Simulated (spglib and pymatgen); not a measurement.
A powder of NaTiS₂ is trigonal.

Simulated powder pattern, Cu Kα, λ = 1.54184 Å (kinematic, ideal powder, no thermal factors, no anomalous dispersion; the 18 strongest lines at most, above 1 %, up to 2θ = 90°):

| 2θ (°) | I/Imax (%) |
|---|---|
| 13.17 | 44 |
| 28.98 | 17 |
| 31.96 | 58 |
| 39.69 | 100 |
| 50.36 | 16 |
| 51.37 | 38 |
| 53.27 | 5.3 |
| 54.62 | 6.5 |
| 60.06 | 1.8 |
| 61.79 | 7.1 |
| 63.02 | 10 |
| 66.81 | 18 |
| 69.99 | 1.8 |
| 74.80 | 4.7 |
| 78.27 | 12 |
| 84.43 | 6.1 |
| 85.53 | 4.1 |
| 88.96 | 16 |

**Question.** Index the lines and give the lattice centring and cell parameters.

**Answer.** Centring P, a = 3.5574 Å, b = 3.5574 Å, c = 6.7208 Å, α = 90.00°, β = 90.00°, γ = 120.00°. Lines: 13.17° (0001), 28.98° (1 0 -1 0), 31.96° (0 1 -1 1)+(1 0 -1 1), 39.69° (0 1 -1 2)+(1 0 -1 2), 50.36° (1 0 -1 3)+(0 1 -1 3), 51.37° (1 1 -2 0), 53.27° (1 1 -2 1), 54.62° (0004), 60.06° (2 0 -2 0), 61.79° (2 0 -2 1)+(0 2 -2 1), 63.02° (1 0 -1 4)+(0 1 -1 4), 66.81° (2 0 -2 2)+(0 2 -2 2), 69.99° (0005), 74.80° (0 2 -2 3)+(2 0 -2 3), 78.27° (1 1 -2 4), 84.43° (1 2 -3 1)+(2 1 -3 1), 85.53° (0 2 -2 4), 88.96° (1 2 -3 2)+(2 1 -3 2). The structure behind the pattern has space group P-3m1 (No. 164); the lines alone need not fix it.

Structure: Materials Project mp-752947, relaxed with DFT. (spglib and pymatgen; tolerance 0.01 Å.)
